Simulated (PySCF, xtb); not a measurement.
Ga(H)(Me)(vinyl) (C3H7Ga), SMILES C=[CH][GaH][CH3].

GFN2-xTB in xtb at its own geometry gives an orbital gap of 4.09 eV and a dipole moment of 1.23 D.

Geometry: r2SCAN-D4/def2-SVP. The structure was generated by enumeration; whether it is a known compound was not checked. One conformer was computed; it need not be the lowest.

Question: What does PySCF with PBE/def2-TZVP give? (The exact figures need the calculation; the answer reports its results.)

Answer: gap 4.23 eV (levels -6.50 and -2.27 eV), dipole 0.62 D.
